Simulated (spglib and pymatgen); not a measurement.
Tb(Co₂B)₆: trigonal, a = 9.3433 Å, b = 9.3433 Å, c = 7.3515 Å, α = 90.00°, β = 90.00°, γ = 120.00°.

Task: Give the spacings of the planes (1 -1 1) and (3 -2 1) and the angle between them.

Result: d(1 -1 1) = 5.441 Å, d(3 -2 1) = 2.824 Å, angle between normals 29.4°; both lie in the zone [121].

Task: Give the spacings of the planes (1 3 -1) and (-1 0 1) and the angle between them.

Result: d(1 3 -1) = 2.146 Å, d(-1 0 1) = 5.441 Å, angle between normals 131.5°; both lie in the zone [101].

Task: Compute d for (-2 -1 3) and (032) and their interplanar angle.

Result: d(-2 -1 3) = 1.912 Å, d(032) = 2.175 Å, angle between normals 85.4°; both lie in the zone [-11 4 -6].

Structure: Materials Project mp-1188842, relaxed with DFT. Analysis: spglib and pymatgen, 0.01 Å.
